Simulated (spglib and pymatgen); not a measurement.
Space group Pnma (No. 62); a = 11.182 Å, b = 8.059 Å, c = 5.935 Å, α = 90.00°, β = 90.00°, γ = 90.00°

| atom | site | symmetry | x | y | z |
|---|---|---|---|---|---|
| K | 8d | 1 | 0.1438 | 0.5074 | 0.3052 |
| K | 4c | .m. | 0.4311 | 0.2500 | 0.3646 |
| P | 4c | .m. | 0.1155 | 0.2500 | 0.7178 |
| O | 4c | .m. | 0.0082 | 0.2500 | 0.5515 |
| O | 8d | 1 | 0.1103 | 0.0924 | 0.8658 |
| O | 4c | .m. | 0.2323 | 0.2500 | 0.5779 |

Problem. Generate every atomic position in the conventional cell.

Solution. 32 atoms, in fractional coordinates:

```csv
atom,x,y,z
K,0.1438,0.5074,0.3052
K,0.1438,0.9926,0.3052
K,0.3562,0.0074,0.8052
K,0.3562,0.4926,0.8052
K,0.6438,0.5074,0.1948
K,0.6438,0.9926,0.1948
K,0.8562,0.0074,0.6948
K,0.8562,0.4926,0.6948
K,0.0689,0.7500,0.8646
K,0.4311,0.2500,0.3646
K,0.5689,0.7500,0.6354
K,0.9311,0.2500,0.1354
P,0.1155,0.2500,0.7178
P,0.3845,0.7500,0.2178
P,0.6155,0.2500,0.7822
P,0.8845,0.7500,0.2822
O,0.0082,0.2500,0.5515
O,0.4918,0.7500,0.0515
O,0.5082,0.2500,0.9485
O,0.9918,0.7500,0.4485
O,0.1103,0.0924,0.8658
O,0.1103,0.4076,0.8658
O,0.3897,0.5924,0.3658
O,0.3897,0.9076,0.3658
O,0.6103,0.0924,0.6342
O,0.6103,0.4076,0.6342
O,0.8897,0.5924,0.1342
O,0.8897,0.9076,0.1342
O,0.2323,0.2500,0.5779
O,0.2677,0.7500,0.0779
O,0.7323,0.2500,0.9221
O,0.7677,0.7500,0.4221
```

The structure is the DFT-relaxed one (GGA, GGA+U or r2SCAN) of Materials Project entry mp-557753. Worked out with spglib and pymatgen to 0.01 Å.
